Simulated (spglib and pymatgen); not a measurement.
## Pr(MnSn)6 in Immm

Space group Immm (No. 71); a = 5.514 Å, b = 9.160 Å, c = 28.585 Å, α = 90.00°, β = 90.00°, γ = 90.00°

```
atom  site  symmetry       x       y       z
----  ----  --------  ------  ------  ------
Pr      4j       mm2  0.5000  0.0000  0.1691
Pr      2a       mmm  0.0000  0.0000  0.0000
Mn      4h       m2m  0.5000  0.2488  0.0000
Mn      8k        -1  0.2500  0.2500  0.2500
Mn      8l       m..  0.0000  0.2500  0.1664
Mn     16o         1  0.2500  0.2489  0.0834
Sn      4j       mm2  0.5000  0.0000  0.0563
Sn      4i       mm2  0.0000  0.0000  0.4446
Sn      4i       mm2  0.0000  0.0000  0.1122
Sn      4j       mm2  0.0000  0.5000  0.1100
Sn      4i       mm2  0.0000  0.0000  0.2245
Sn      4j       mm2  0.0000  0.5000  0.2190
Sn      4g       m2m  0.0000  0.3354  0.0000
Sn      8l       m..  0.0000  0.1643  0.3339
```

Task: Do the factor-group analysis of the Γ-point phonons.

Result: Point group mmm, 39 atoms in the primitive cell, 117 modes. Γ = 16Ag + 7B1g + 12B2g + 16B3g + 8Au + 20B1u + 20B2u + 18B3u. Acoustic: B1u + B2u + B3u. IR active: 19B1u + 19B2u + 17B3u. Raman active: 16Ag + 7B1g + 12B2g + 16B3g. Silent: 8Au. (Labels as in phonopy's character tables, standard setting.)

Coordinates from mp-1196809 of the Materials Project (computed, not measured). Worked out with spglib and pymatgen to 0.01 Å.
